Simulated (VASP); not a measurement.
# CrO2: structure and properties in VASP, part 11 of 12

What structure and properties does optB86b-vdW + U give CrO2, and how near are they to the measured ones? The start is a cell from a database of measured crystal structures.

VASP 6.6.1, plane waves and PAW; the level of theory is named at each step.

Still holding for the runs below: The magnetic order is the lowest of the few collinear ones that converged above; longer or canted patterns were not tried. With U or an open f shell each start may have settled in an orbital state of its own, so the order itself isn't shown. The k-mesh is coarse for a metal.

So far. Step 11 (Bands along the symmetry lines (optB86b-vdW + U)): Spin up: of the bands kept, 3 cross the Fermi level on this path. Spin down: On this path the gap is indirect, 3.04 eV, with the valence top at Γ and the conduction bottom at R. The least direct gap is 3.20 eV. The relaxed cell has a = 4.448, c = 2.968 Å (conventional setting).

### Step 13. Core levels (optB86b-vdW + U)

Level of this step: optB86b-vdW, DFT+U (Cr d 4 eV), spin-polarised from a ferromagnetic start; plane waves and PAW (Cr_pv, O) (VASP).

Core levels shift with the potential at each site, so they tell like atoms on unlike sites apart.

INCAR

```
SYSTEM = CrO2
PREC = Accurate
ENCUT = 520
EDIFF = 1E-06
NELM = 100
ISMEAR = 0
SIGMA = 0.05
LREAL = .FALSE.
ALGO = Normal
GGA = MK
AGGAC = 0
LUSE_VDW = .TRUE.
PARAM1 = 0.1234
PARAM2 = 1
LASPH = .TRUE.
NBANDS = 36
ISPIN = 2
MAGMOM = 2.415 2.415 -0.209 -0.209 -0.209 -0.209
LDAU = .TRUE.
LDAUTYPE = 2
LDAUL = 2 -1
LDAUU = 4 0
LDAUJ = 0 0
LDAUPRINT = 1
LMAXMIX = 4
LORBIT = 11
LWAVE = .FALSE.
LCHARG = .FALSE.
KPAR = 8
ICORELEVEL = 1
```

POSCAR

```
CrO2
1.0
    4.4476506007      0.0000000000      0.0000000000
    0.0000000000      4.4476506007      0.0000000000
    0.0000000000      0.0000000000      2.9680057721
Cr O
2 4
Direct
    0.0000000000      0.0000000000      0.0000000000
    0.5000000000      0.5000000000      0.5000000000
    0.3012426249      0.3012426249      0.0000000000
    0.1987573751      0.8012426249      0.5000000000
    0.6987573751      0.6987573751      0.0000000000
    0.8012426249      0.1987573751      0.5000000000
```

KPOINTS

```
Automatic mesh
0
Gamma
5 5 8
0 0 0
```

Potentials, in the order of the species: Cr_pv and O (PBE family, release 64).

Command:

```sh
$ mpirun -np 8 vasp_std
```

Output:

```text
[... set-up lines as in an earlier step ...]
 entering main loop
       N       E                     dE             d eps       ncg     rms          rms(c)
DAV:   1     0.602647721196E+03    0.60265E+03   -0.25612E+04  4320   0.148E+03
DAV:   2     0.432991259349E+01   -0.59832E+03   -0.55297E+03  4564   0.454E+02
DAV:   3    -0.458861227920E+02   -0.50216E+02   -0.49349E+02  4696   0.143E+02
DAV:   4    -0.467777897732E+02   -0.89167E+00   -0.88842E+00  4948   0.198E+01
DAV:   5    -0.467984109027E+02   -0.20621E-01   -0.20569E-01  5656   0.274E+00    0.393E+01
DAV:   6    -0.376919492097E+02    0.91065E+01   -0.77882E+01  5144   0.844E+01    0.343E+01
DAV:   7    -0.329770638135E+02    0.47149E+01   -0.43299E+01  4876   0.699E+01    0.172E+01
DAV:   8    -0.323587745698E+02    0.61829E+00   -0.33798E+00  4780   0.142E+01    0.705E+00
DAV:   9    -0.321948252194E+02    0.16395E+00   -0.99110E-01  5280   0.122E+01    0.353E+00
DAV:  10    -0.321901997139E+02    0.46255E-02   -0.37533E-01  4836   0.523E+00    0.158E+00
DAV:  11    -0.321953701332E+02   -0.51704E-02   -0.24095E-02  4636   0.102E+00    0.824E-01
DAV:  12    -0.321952645291E+02    0.10560E-03   -0.29354E-03  4880   0.499E-01    0.312E-01
DAV:  13    -0.321956533779E+02   -0.38885E-03   -0.13392E-03  4984   0.269E-01    0.158E-01
DAV:  14    -0.321957279266E+02   -0.74549E-04   -0.18371E-04  4836   0.102E-01    0.103E-01
DAV:  15    -0.321958172700E+02   -0.89343E-04   -0.24244E-04  5096   0.112E-01    0.425E-02
DAV:  16    -0.321958342082E+02   -0.16938E-04   -0.46168E-05  4640   0.420E-02    0.310E-02
DAV:  17    -0.321958382004E+02   -0.39922E-05   -0.29719E-05  4672   0.595E-02    0.114E-02
DAV:  18    -0.321958411547E+02   -0.29543E-05   -0.66256E-06  4400   0.191E-02    0.834E-03
DAV:  19    -0.321958407847E+02    0.36999E-06   -0.14783E-06  3124   0.136E-02
   1 F= -.32195841E+02 E0= -.32195244E+02  d E =-.119402E-02  mag=     4.0000
```

Run time: 53 s. Hardware: 8 MPI ranks of Intel Xeon 6975P-C (Granite Rapids), shared host; peak memory 3.7 GiB; 5.6 min of CPU time.

Parts of OUTCAR (step 13):

```text
   NELECT =      48.0000    total number of electrons

atom =   1  type =  1  l = 2

 onsite density matrix

spin component  1

  0.6005  0.0000  0.2450  0.0000  0.0000
  0.0000  0.6340  0.0000  0.2487  0.0000
  0.2450  0.0000  0.7820  0.0000 -0.0000
  0.0000  0.2487  0.0000  0.6340  0.0000
  0.0000  0.0000 -0.0000  0.0000  0.5169

spin component  2

 occupancies and eigenvectors

  o =  0.0559  v =  0.0000  0.0000  0.0000  0.0000  0.0000 -0.5451  0.0000 -0.8384  0.0000 -0.0000      0.0000  0.0000  0.0000  0.0000  0.0000  0.0000  0.0000  0.0000  0.0000  0.0000
  o =  0.0782  v =  0.0000  0.0000  0.0000  0.0000  0.0000  0.0000 -0.7071  0.0000 -0.7071 -0.0000      0.0000  0.0000  0.0000  0.0000  0.0000  0.0000  0.0000  0.0000  0.0000  0.0000
  o =  0.0941  v =  0.0000  0.0000  0.0000  0.0000  0.0000 -0.0000 -0.0000 -0.0000  0.0000  1.0000      0.0000  0.0000  0.0000  0.0000  0.0000  0.0000  0.0000  0.0000  0.0000  0.0000
  o =  0.2770  v =  0.0000  0.0000  0.0000  0.0000  0.0000  0.0000  0.7071  0.0000 -0.7071  0.0000      0.0000  0.0000  0.0000  0.0000  0.0000  0.0000  0.0000  0.0000  0.0000  0.0000
  o =  0.2957  v =  0.0000  0.0000  0.0000  0.0000  0.0000 -0.8384  0.0000  0.5451  0.0000 -0.0000      0.0000  0.0000  0.0000  0.0000  0.0000  0.0000  0.0000  0.0000  0.0000  0.0000
  o =  0.3853  v = -0.0000  0.7071  0.0000 -0.7071  0.0000  0.0000  0.0000  0.0000  0.0000  0.0000      0.0000  0.0000  0.0000  0.0000  0.0000  0.0000  0.0000  0.0000  0.0000  0.0000
  o =  0.4300  v = -0.8208 -0.0000  0.5713  0.0000  0.0000  0.0000  0.0000  0.0000  0.0000  0.0000      0.0000  0.0000  0.0000  0.0000  0.0000  0.0000  0.0000  0.0000  0.0000  0.0000
  o =  0.5169  v =  0.0000 -0.0000 -0.0000  0.0000  1.0000  0.0000  0.0000  0.0000  0.0000  0.0000      0.0000  0.0000  0.0000  0.0000  0.0000  0.0000  0.0000  0.0000  0.0000  0.0000
  o =  0.8826  v = -0.0000 -0.7071 -0.0000 -0.7071  0.0000  0.0000  0.0000  0.0000  0.0000  0.0000      0.0000  0.0000  0.0000  0.0000  0.0000  0.0000  0.0000  0.0000  0.0000  0.0000
  o =  0.9525  v = -0.5713  0.0000 -0.8208  0.0000  0.0000  0.0000  0.0000  0.0000  0.0000  0.0000      0.0000  0.0000  0.0000  0.0000  0.0000  0.0000  0.0000  0.0000  0.0000  0.0000

atom =   2  type =  1  l = 2

 onsite density matrix

spin component  1

  0.6005  0.0000 -0.2450  0.0000  0.0000
  0.0000  0.6340  0.0000 -0.2487  0.0000
 -0.2450  0.0000  0.7820  0.0000 -0.0000
  0.0000 -0.2487  0.0000  0.6340  0.0000
  0.0000  0.0000 -0.0000  0.0000  0.5169

spin component  2

  0.2245  0.0000  0.1096  0.0000 -0.0000
  0.0000  0.1776  0.0000  0.0994  0.0000
  0.1096  0.0000  0.1272  0.0000 -0.0000
  0.0000  0.0994  0.0000  0.1776  0.0000
 -0.0000  0.0000 -0.0000  0.0000  0.0941

 occupancies and eigenvectors

  o =  0.0559  v =  0.0000  0.0000  0.0000  0.0000  0.0000 -0.5451  0.0000  0.8384  0.0000  0.0000      0.0000  0.0000  0.0000  0.0000  0.0000  0.0000  0.0000  0.0000  0.0000  0.0000
  o =  0.0782  v =  0.0000  0.0000  0.0000  0.0000  0.0000  0.0000 -0.7071  0.0000  0.7071  0.0000      0.0000  0.0000  0.0000  0.0000  0.0000  0.0000  0.0000  0.0000  0.0000  0.0000
  o =  0.0941  v =  0.0000  0.0000  0.0000  0.0000  0.0000 -0.0000 -0.0000  0.0000  0.0000 -1.0000      0.0000  0.0000  0.0000  0.0000  0.0000  0.0000  0.0000  0.0000  0.0000  0.0000
  o =  0.2770  v =  0.0000  0.0000  0.0000  0.0000  0.0000  0.0000 -0.7071  0.0000 -0.7071  0.0000      0.0000  0.0000  0.0000  0.0000  0.0000  0.0000  0.0000  0.0000  0.0000  0.0000
  o =  0.2957  v =  0.0000  0.0000  0.0000  0.0000  0.0000 -0.8384  0.0000 -0.5451  0.0000  0.0000      0.0000  0.0000  0.0000  0.0000  0.0000  0.0000  0.0000  0.0000  0.0000  0.0000
  o =  0.3853  v =  0.0000 -0.7071  0.0000 -0.7071  0.0000  0.0000  0.0000  0.0000  0.0000  0.0000      0.0000  0.0000  0.0000  0.0000  0.0000  0.0000  0.0000  0.0000  0.0000  0.0000
  o =  0.4300  v = -0.8208 -0.0000 -0.5713 -0.0000 -0.0000  0.0000  0.0000  0.0000  0.0000  0.0000      0.0000  0.0000  0.0000  0.0000  0.0000  0.0000  0.0000  0.0000  0.0000  0.0000
  o =  0.5169  v = -0.0000  0.0000 -0.0000 -0.0000  1.0000  0.0000  0.0000  0.0000  0.0000  0.0000      0.0000  0.0000  0.0000  0.0000  0.0000  0.0000  0.0000  0.0000  0.0000  0.0000
  o =  0.8826  v = -0.0000 -0.7071  0.0000  0.7071  0.0000  0.0000  0.0000  0.0000  0.0000  0.0000      0.0000  0.0000  0.0000  0.0000  0.0000  0.0000  0.0000  0.0000  0.0000  0.0000
  o =  0.9525  v = -0.5713  0.0000  0.8208 -0.0000 -0.0000  0.0000  0.0000  0.0000  0.0000  0.0000      0.0000  0.0000  0.0000  0.0000  0.0000  0.0000  0.0000  0.0000  0.0000  0.0000

 the core state eigenenergies are
   1-  1s  -5874.0227  2s   -661.6051  2p   -555.0611  3s    -67.0181
   2-  1s  -5874.0227  2s   -661.6051  2p   -555.0611  3s    -67.0181
   3-  1s   -499.9464
   4-  1s   -499.9464
   5-  1s   -499.9464
   6-  1s   -499.9464

 E-fermi :   4.7749

 spin component 1
 k-point     1 :       0.0000    0.0000    0.0000
  band No.  band energies     occupation
    ...
     22       2.6649      1.00000
     23       3.6436      1.00000
     24       3.7754      1.00000
     25       4.2853      1.00000
     26       4.2853      1.00000
     27       4.8562      0.01079
     28       6.1201      0.00000
     29       6.2355      0.00000
     30       8.8132      0.00000
     31       8.8132      0.00000
    ...

 k-point     2 :       0.2000    0.0000    0.0000
  band No.  band energies     occupation
    ...
     23       3.1991      1.00000
     24       3.9787      1.00000
     25       4.0016      1.00000
     26       4.4569      1.00000
     27       4.7369      0.85871
     28       5.9643      0.00000
     29       6.8647      0.00000
     30       8.7180      0.00000
     31       8.7490      0.00000
     32       9.3593      0.00000
    ...

Total vdW correction in eV:      8.6848843

  Total        0.0041997      0.0041997      0.0190398      0.0000000      0.0000000      0.0000000
  in kB        0.1146036      0.1146036      0.5195743      0.0000000      0.0000000      0.0000000
  external PRESSURE =       0.2495939 kB  Pullay stress =       0.0000000 kB

 POSITION                                       TOTAL-FORCE (eV/Angst)
 -----------------------------------------------------------------------------------
      0.00000      0.00000      0.00000        -0.000000      0.000000      0.000000
      2.22383      2.22383      1.48400        -0.000000      0.000000      0.000000
      1.33982      1.33982      0.00000        -0.002571     -0.002571     -0.000000
      0.88400      3.56365      1.48400         0.002571     -0.002571      0.000000
      3.10783      3.10783      0.00000         0.002571      0.002571      0.000000
      3.56365      0.88400      1.48400        -0.002571      0.002571      0.000000
 -----------------------------------------------------------------------------------
    total drift:                                0.000000      0.000000     -0.000000

  FREE ENERGIE OF THE ION-ELECTRON SYSTEM (eV)
  ---------------------------------------------------
  free  energy   TOTEN  =       -32.1958407847 eV

  energy  without entropy=      -32.1946467622  energy(sigma->0) =      -32.19524377

Total vdW correction in eV:      8.6848856

[... 12 parts as in an earlier step ...]

[... 11 further parts left out ...]
```

These are scalar-relativistic Kohn-Sham levels of the ground state, with no core hole, so they are not binding energies.

Numbers from this step:

| Property | Result |
| --- | --- |
| SCF cycles | 19 |
| bands | 36 |
| irreducible k-points | 30 |
| free energy (TOTEN) | -32.20 eV |
| Fermi energy | 4.775 eV |
| pressure | 0.02496 GPa |

Kohn-Sham core levels. Core levels, by row:

| atom | shell | level below the Fermi level (eV) |
| --- | --- | --- |
| Cr1 | 1s | 5879 |
| Cr1 | 2s | 666.4 |
| Cr1 | 2p | 559.8 |
| Cr1 | 3s | 71.79 |
| Cr2 | 1s | 5879 |
| Cr2 | 2s | 666.4 |
| Cr2 | 2p | 559.8 |
| Cr2 | 3s | 71.79 |
| O3 | 1s | 504.7 |
| O4 | 1s | 504.7 |
| O5 | 1s | 504.7 |
| O6 | 1s | 504.7 |

Atoms of one element give levels within 0.1 eV of each other.

(Part 11 of 12 ends here.)

[Lines on the potential files, build, host, timing and source positions are cut from VASP's logs without a mark.]

[Logs are printed without paths, hosts, clocks, repeated set-up lines and the standing remarks that a program may print on its own settings, such as how far it seeks lower states.]

[Hosts, paths, dates, database ids (printed as entryN), source tags and the programs' standing remarks are cut or masked in the printed files.]

[A measured line is paired with the nearest computed mode of its activity, which favours agreement.]

[In band tables of VASP the shares of atoms and orbitals are scaled to a sum of 1 inside the atoms' spheres.]
